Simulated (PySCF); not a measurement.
FSi, SMILES F[Si] (connectivity only; charge and spin as stated), charge +1, multiplicity 1. Geometry: B3LYP-D3(BJ)/def2-TZVPD.

TDA-PBE/def2-TZVPD run with PySCF puts the lowest singlet excitations at 7.29, 7.29, 7.96, 8.09, 8.09, 9.37 eV.

Task: What are the lowest excitation roots from ADC(2)/aug-cc-pVDZ run with PySCF 2.14.0? (Estimate from the structure and the level; the computed values follow.)

Result: 7.28, 7.28, 8.87, 8.91, 9.37, 11.05 eV. S1 differs by -0.01 eV (second minus first; roots are paired by order, and the bases may differ).
